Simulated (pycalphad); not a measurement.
Source of the numbers: pycalphad with the COST 507 light-alloy database (1999); pressure 1 atm. These are 1990s assessments: newer ones move some temperatures and phases. Phase fractions are per mole of atoms. Kinetics are ignored, which matters at the lower temperatures.

### Question
Give the equilibrium state of Ta-23.62Ti (wt.%) at 2027 °C.

### Answer
```
T = 2300.00 K, P = 101325 Pa, N = 1 mol of atoms
G = -170727 J/mol, H = 67993 J/mol, S = 103.79 J/(mol K)  (SER reference)
chemical potentials (J/mol): Ta -179954, Ti -162835
phase             fraction      x(Ta)      x(Ti)
BCC_A2              0.9749     0.4648     0.5352
LIQUID              0.0251     0.3145     0.6855
```

### Question
Give the equilibrium state of Ta-23.62Ti (wt.%) at 577 °C.

### Answer
bcc, fraction 0.783, with 16.1 Ti wt.%; hcp, fraction 0.217, with 88.9 Ti wt.%.

BCC_A2 is bcc.
